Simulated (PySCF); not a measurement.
A structure optimised at PBE-D3(BJ)/def2-SVP, used in a PySCF frequency run:

```xyz
8

Mo    -0.1045    -0.0146    -0.1841
N      0.6533    -0.9821    -1.4101
H      1.3396    -1.6861    -1.7113
S      0.9078    -0.2245     1.6898
F     -1.9064    -0.4990    -0.0235
N      0.0892     1.7988    -0.8006
H      0.4035     2.0611    -1.7395
H      0.0817     2.6066    -0.1681
```
Charge 0, spin multiplicity 1.

Question: Write its SMILES and formula.

Answer: [NH]=[Mo]([NH2])([F])=[S], FH3MoN2S

Question: What are its rotational constants (standard atomic weights)?

Answer: 3.1522, 2.1916, 2.0092 GHz
